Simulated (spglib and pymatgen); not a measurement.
Sr4Ru3O10 in Cmce

Space group Cmce (No. 64); a = 28.7339 Å, b = 5.5166 Å, c = 5.5168 Å, α = 90.00°, β = 90.00°, γ = 90.00°

| atom | site | symmetry | x | y | z |
|---|---|---|---|---|---|
| Sr | 8d | 2.. | 0.2961 | 0.0000 | 0.0000 |
| Sr | 8d | 2.. | 0.4301 | 0.0000 | 0.0000 |
| Ru | 8d | 2.. | 0.1400 | 0.0000 | 0.0000 |
| Ru | 4a | 2/m.. | 0.0000 | 0.0000 | 0.0000 |
| O | 8f | m.. | 0.0000 | 0.2970 | 0.2031 |
| O | 16g | 1 | 0.3610 | 0.2159 | 0.2159 |
| O | 8d | 2.. | 0.2103 | 0.0000 | 0.0000 |
| O | 8d | 2.. | 0.0687 | 0.0000 | 0.0000 |

**Question.** How many optical modes are there at Γ, of which symmetry, and which show in IR and Raman spectra?

**Answer.** Point group mmm, 34 atoms in the primitive cell, 102 modes. Γ = 10Ag + 14B1g + 14B2g + 10B3g + 10Au + 17B1u + 17B2u + 10B3u. Acoustic: B1u + B2u + B3u. IR active: 16B1u + 16B2u + 9B3u. Raman active: 10Ag + 14B1g + 14B2g + 10B3g. Silent: 10Au. (Labels as in phonopy's character tables, standard setting.)

**Question.** Can this crystal be polar, piezoelectric or chiral, and how many independent tensor components has it?

**Answer.** 
* **Point group**: mmm
* **Centre of inversion**: yes
* **Chiral (Sohncke) group**: no
* **Spontaneous polarisation**: forbidden
* **Dielectric tensor**: 3 independent; non-zero ε11, ε22, ε33
* **Piezoelectric tensor**: all zero
* **Elastic tensor**: 9 independent; non-zero C11, C12, C13, C22, C23, C33, C44, C55, C66

(Cartesian frame: a along x, b in the xy plane; Voigt indices.)

Coordinates from mp-680680 of the Materials Project (computed, not measured). Worked out with spglib and pymatgen to 0.01 Å.
